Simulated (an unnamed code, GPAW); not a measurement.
# What relaxation does to the transmission of 10 junctions

A junction put together from bond lengths is quick to compute. How far is its transmission from that of the relaxed structure, and is geometry or basis the larger error?

Set-up. Relaxation with plane waves (unnamed code, PBE, force components under 0.03 eV/Å), lead ends held. Transmission: GPAW 26.7.0 in a basis of numerical atomic orbitals with PAW setups; lead and junction are solved self-consistently in repeated cells 9 Å or more across, their Hamiltonian and overlap matrices go into Green's functions with semi-infinite leads (ASE), and T is the Landauer transmission at zero bias, at the junction cell's Fermi level, for one spin or as the mean of both where a run is spin-polarised.

What came out:

```tsv
junction	largest move (Å)	T as built, dzp	T relaxed, dzp	T relaxed, sz
Al chain with two Li atoms in line	1.45	6.4e−04	0.473	0.346
Rh chain with an N atom bridging one bond	1.17	2.9	1.43	1.48
Ag chain with one P atom in line	1.09	0.588	0.376	0.312
hexatriene-1,6-dithiol between two Pd chains	1.03	0.379	0.0108	0.0207
Ga chain with two Ti atoms in line	0.96	2.55	0.285	0.261
Au chain with two Zn atoms in line	0.70	0.993	0.995	0.998
Pt chain with two P atoms in line	0.53	2.34	1.19	1.29
Rh chain with one Zn atom in line	0.50	1.4	1	1.04
Pt chain with one Al atom in line	0.44	1.37	1.01	1
Ru chain with one N atom in line	0.44	3.1	2.56	2.53
```

What this shows: Relaxation raises T in 1 junctions, lowers it in 8 and leaves it within 5 % in 1. The largest change as a ratio is for Al chain with two Li atoms in line, from 6.4e−04 to 0.473. Moves over 0.6 Å, in 6 junctions, go beyond an adjustment of bond lengths: chain atoms buckled, a molecule turned or bonds were remade. In 9 of 10 cases the geometry matters more than the step from dzp to the minimal basis. The size of the change follows the largest move loosely (r = 0.73).

What the numbers leave out: The cell length was held, so a junction may stay under tension or compression; one local minimum was found. An evenly spaced straight chain is an idealisation of an electrode: free chains dimerise or zigzag, and their density of states has sharper edges than a bulk metal's. No run was spin-polarised, so magnetic states weren't tested. Spin-orbit coupling is left out, which matters for the heavier atoms here. Junctions whose dzp lead is shut at the Fermi level or whose end layer misses the lead by over 0.25 eV were left out, as were moves over 1.5 Å.

Measured cost of this study's runs, whether or not they are used above (k-mesh 1×1×2), on shared hosts:

| program | run | level | formula | atoms | cutoff | basis | transverse mesh | hardware | runs | wall time |
| --- | --- | --- | --- | --- | --- | --- | --- | --- | --- | --- |
| unnamed code | relaxation of atoms | PBE | LiAl7 | 16 | 420 eV | – | – | 4 threads of AMD EPYC 7R43 (Zen 3) | 1 | 1.9 min |
| unnamed code | relaxation of atoms | PBE | Rh16N | 17 | 420 eV | – | – | 4 threads of Intel Xeon Platinum 8488C (Sapphire Rapids) | 1 | 3.5 min |
| unnamed code | relaxation of atoms | PBE | Ag14P | 15 | 420 eV | – | – | 4 threads of Intel Xeon Platinum 8259CL at 2.50GHz (Skylake/Cascade Lake) | 1 | 3.7 min |
| unnamed code | relaxation of atoms | PBE | H3Pd8C3S | 30 | 420 eV | – | – | 4 threads of Arm Neoverse N1 | 1 | 11 min |
| unnamed code | relaxation of atoms | PBE | TiGa6; ZnRh16; AlPt16 | 14 to 17 | 420 eV | – | – | 4 threads of Arm Neoverse V2 | 3 | 1.7 to 1.9 min each |
| unnamed code | relaxation of atoms | PBE | ZnAu6; PPt8 | 14 to 18 | 420 eV | – | – | 4 threads of Arm Neoverse V1 | 2 | 2.1 to 3 min each |
| unnamed code | relaxation of atoms | PBE | Ru16N | 17 | 420 eV | – | – | 4 threads of Intel Xeon 6975P-C (Granite Rapids) | 1 | 53 s |

[Logs are printed without paths, hosts, clocks, repeated set-up lines and the standing remarks that a program may print on its own settings, such as how far it seeks lower states.]
